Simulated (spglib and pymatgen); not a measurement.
Simulated powder pattern, Cu Kα, λ = 1.54184 Å (kinematic, ideal powder, no thermal factors, no anomalous dispersion; the 14 strongest lines at most, above 1 %, up to 2θ = 90°):

```csv
2θ (°),I/Imax (%)
20.28,18
27.93,17
34.76,100
39.91,34
41.22,15
45.16,9.7
50.53,7.0
57.71,11
58.72,20
61.82,3.9
69.16,24
70.98,11
73.36,10
80.22,3.7
```

Q: Which structure gives this pattern?
A) Sc2In, P6₃/mmc (No. 194), a = b = 5.0430 Å, c = 6.3023 Å, α = β = 90.00°, γ = 120.00°
B) ScIn, P4/mmm (No. 123), a = b = 3.1949 Å, c = 4.3797 Å, α = β = γ = 90.00°
C) ScCl3, R-3, hexagonal axes (No. 148), a = b = 6.4087 Å, c = 18.2511 Å, α = β = 90.00°, γ = 120.00°
D) ScBr3, P6₃/mmc (No. 194), a = b = 9.9187 Å, c = 3.5243 Å, α = β = 90.00°, γ = 120.00°

A: B, ScIn, P4/mmm (No. 123), a = b = 3.1949 Å, c = 4.3797 Å, α = β = γ = 90.00°

Other candidates: Sc2In, DFT-relaxed, Materials Project mp-31348; ScCl3, DFT-relaxed, Materials Project mp-23309; ScBr3, DFT-relaxed, Materials Project mp-1186984.

Structure: Materials Project mp-1207100, relaxed with DFT. Worked out with spglib and pymatgen to 0.01 Å.
